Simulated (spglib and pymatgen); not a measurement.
**Ta₂Pt₃Se₈ structure problem**

Space group Pbam (No. 55); a = 11.1048 Å, b = 15.3283 Å, c = 3.5889 Å, α = β = γ = 90.00°

```csv
atom,site,symmetry,x,y,z
Ta,4h,..m,0.1975,0.1265,0.5000
Pt,4g,..m,0.3519,0.2243,0.0000
Pt,2a,..2/m,0.0000,0.0000,0.0000
Se,4h,..m,0.4294,0.1278,0.5000
Se,4h,..m,0.2302,0.2928,0.5000
Se,4g,..m,0.0276,0.1582,0.0000
Se,4g,..m,0.2210,0.0023,0.0000
```

Primitive lattice vectors (Å):
```
11.1048   0.0000   0.0000
 0.0000  15.3283   0.0000
 0.0000   0.0000   3.5889
```

Problem. Compute the reciprocal basis b1, b2, b3 (a_i·b_j = 2π δ_ij).

Solution. rows in 1/Å:
```
0.5658  0.0000  0.0000
0.0000  0.4099  0.0000
0.0000  0.0000  1.7507
```

Zone volume 0.4060 Å⁻³.

Problem. How many irreducible k-points remain of a Γ-centred 4×4×12 mesh, with time reversal?

Solution. 63 of 192.

Coordinates from mp-4425 of the Materials Project (computed, not measured). (spglib and pymatgen; tolerance 0.01 Å.)
